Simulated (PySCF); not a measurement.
Gas-phase reaction: 2 SiH₂F + SiH₄ → 2 SiH₃F + SiH₂

Method: PySCF energies plus ideal-gas RRHO corrections (1 bar). † marks an energy on the PBE0/def2-TZVP geometry and frequencies; other levels use their own. MP2 freezes the core. 6-31G* has spherical d functions here. Open shells (unrestricted): SiH₂F (multiplicity 2); the rest are closed-shell singlets. SiH₂F: computed as isolated molecules; such fragments, hydroxides, amides, oligomers or adducts are transient or little studied in the gas. MP2 isn't extrapolated to the basis-set limit; its ΔH°(298 K) is -96.8 kJ in def2-SVP and -100.5 kJ in def2-TZVPP. The harmonic model lacks anharmonicity and excited electronic states, which grow with temperature; levels with a mode under 35 cm⁻¹ are left out.

| level | ΔE electronic, kJ | ΔH°(298 K), kJ | ΔS°(298 K), J/K | ΔG°(1200 K), kJ |
|---|---|---|---|---|
| BLYP/def2-TZVP† | -96 | -96 | -20 | -71 |
| HF/6-31G* | -68 | -68 | -20 | -43 |
| HF/def2-TZVP† | -51 | -50 | -20 | -25 |
| M06-2X/def2-TZVP† | -104 | -104 | -20 | -79 |
| MP2/def2-TZVPP† | -101 | -101 | -20 | -76 |
| PBE/def2-TZVP† | -79 | -78 | -20 | -54 |
| r2SCAN/def2-TZVP† | -64 | -64 | -20 | -39 |
| ωB97X-V/def2-TZVP† | -107 | -107 | -20 | -82 |
ΔH° is lowest at ωB97X-V/def2-TZVP† and highest at HF/def2-TZVP†. No reference value is set beside these.
